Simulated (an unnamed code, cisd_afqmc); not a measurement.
Species: C2N2, charge 0, singlet. C2N2 (SMILES N#CC#N).
B3LYP-D3(BJ)/def2-TZVP minimum from the unnamed code:
```xyz
4

N      0.0000     0.0000    -1.8403
C      0.0000     0.0000    -0.6880
C      0.0000     0.0000     0.6880
N      0.0000     0.0000     1.8403
```

Total energies in cc-pVTZ, 18 correlated electrons, 4 frozen orbitals. Radicals and triplets start from unrestricted determinants; spin-orbit coupling is neglected. Correlated methods leave the cores frozen. No relativity. AFQMC/CISD: phaseless, guided by CISD from CCSD amplitudes; bars are statistical, one sigma. Outlying blocks are dropped, and bars are widened where a walk drifts. Over all cases where full CI ran beside it in this data, AFQMC minus full CI had a median of +0.1 mEh and passed +0.4 mEh in a tenth of the cases. UCISD starts from a broken-symmetry determinant. The restricted determinant of C2N2 (N#CC#N, singlet) is unstable towards broken spin symmetry in at least one set run.

```json
[
 {"method": "HF", "program": "unnamed code", "energy (Eh)": "-184.64968", "minus CCSDT(Q) (mEh)": "706.94"},
 {"method": "MP2", "program": "unnamed code", "energy (Eh)": "-185.32138", "minus CCSDT(Q) (mEh)": "35.24"},
 {"method": "CCSD", "program": "unnamed code", "energy (Eh)": "-185.31493", "minus CCSDT(Q) (mEh)": "41.69"},
 {"method": "CCSD(T)", "program": "unnamed code", "energy (Eh)": "-185.35355", "minus CCSDT(Q) (mEh)": "3.07"},
 {"method": "UCCSD(T)", "program": "unnamed code", "energy (Eh)": "-185.35202", "minus CCSDT(Q) (mEh)": "4.60"},
 {"method": "CCSDT(Q)", "program": "unnamed code", "energy (Eh)": "-185.35662", "minus CCSDT(Q) (mEh)": "0.00"},
 {"method": "AFQMC/CISD", "program": "cisd_afqmc", "energy (Eh)": "-185.3557 ± 0.0004", "minus CCSDT(Q) (mEh)": "0.9 ± 0.4"},
 {"method": "AFQMC/UCISD", "program": "cisd_afqmc", "energy (Eh)": "-185.3548 ± 0.0004", "minus CCSDT(Q) (mEh)": "1.8 ± 0.4"}
]
```

Rough core times of the unnamed code's runs on a shared machine: CCSD(T) under 20 s, UCCSD(T) under 20 s, CCSDT(Q) 10 min.
